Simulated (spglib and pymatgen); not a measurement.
## Nd₃Bi₄Au₃ in I-43d

```cif
data_Au12Bi16Nd12
_chemical_formula_sum 'Nd12 Bi16 Au12'
_space_group_name_H-M_alt 'I-43d'
_space_group_IT_number 220
_space_group_name_Hall 'I -4bd 2c 3'
_cell_length_a 10.27813
_cell_length_b 10.27813
_cell_length_c 10.27813
_cell_angle_alpha 90.000
_cell_angle_beta 90.000
_cell_angle_gamma 90.000
loop_
_atom_site_label
_atom_site_type_symbol
_atom_site_symmetry_multiplicity
_atom_site_Wyckoff_symbol
_atom_site_fract_x
_atom_site_fract_y
_atom_site_fract_z
_atom_site_occupancy
Nd1 Nd 12 b 0.12500 0.50000 0.25000 1
Bi1 Bi 16 c 0.16183 0.16183 0.16183 1
Au1 Au 12 a 0.00000 0.25000 0.37500 1
```

### Question
How many optical modes are there at Γ, of which symmetry, and which show in IR and Raman spectra?

### Answer
Point group -43m, 20 atoms in the primitive cell, 60 modes. Γ = A1 + 3A2 + 4E + 7T1 + 9T2. Acoustic: T2. IR active: 8T2. Raman active: A1 + 4E + 8T2. Silent: 3A2 + 7T1. (Labels as in phonopy's character tables, standard setting.)

The structure is the DFT-relaxed one (GGA, GGA+U or r2SCAN) of Materials Project entry mp-1105400. By spglib and pymatgen, symprec 0.01 Å.
